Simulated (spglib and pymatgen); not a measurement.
Space group R-3m, hexagonal axes (No. 166); a = b = 7.4862 Å, c = 7.3020 Å, α = β = 90.00°, γ = 120.00°

| atom | site | symmetry | x | y | z |
|---|---|---|---|---|---|
| K | 3b | -3m | 0.0000 | 0.0000 | 0.5000 |
| Ru | 3a | -3m | 0.0000 | 0.0000 | 0.0000 |
| F | 18h | .m | 0.1164 | 0.2328 | 0.1519 |

**Question.** Expand the sites to the full conventional cell.

**Answer.** 24 atoms, in fractional coordinates:

```csv
atom,x,y,z
K,0.0000,0.0000,0.5000
K,0.3333,0.6667,0.1667
K,0.6667,0.3333,0.8333
Ru,0.0000,0.0000,0.0000
Ru,0.3333,0.6667,0.6667
Ru,0.6667,0.3333,0.3333
F,0.1005,0.5503,0.8186
F,0.1164,0.2328,0.1519
F,0.1164,0.8836,0.1519
F,0.2169,0.4339,0.5148
F,0.2169,0.7831,0.5148
F,0.2328,0.1164,0.8481
F,0.4339,0.2169,0.4852
F,0.4497,0.5503,0.8186
F,0.4497,0.8995,0.8186
F,0.5503,0.1005,0.1814
F,0.5503,0.4497,0.1814
F,0.5661,0.7831,0.5148
F,0.7672,0.8836,0.1519
F,0.7831,0.2169,0.4852
F,0.7831,0.5661,0.4852
F,0.8836,0.1164,0.8481
F,0.8836,0.7672,0.8481
F,0.8995,0.4497,0.1814
```

Coordinates from mp-8013 of the Materials Project (computed, not measured). (spglib and pymatgen; tolerance 0.01 Å.)
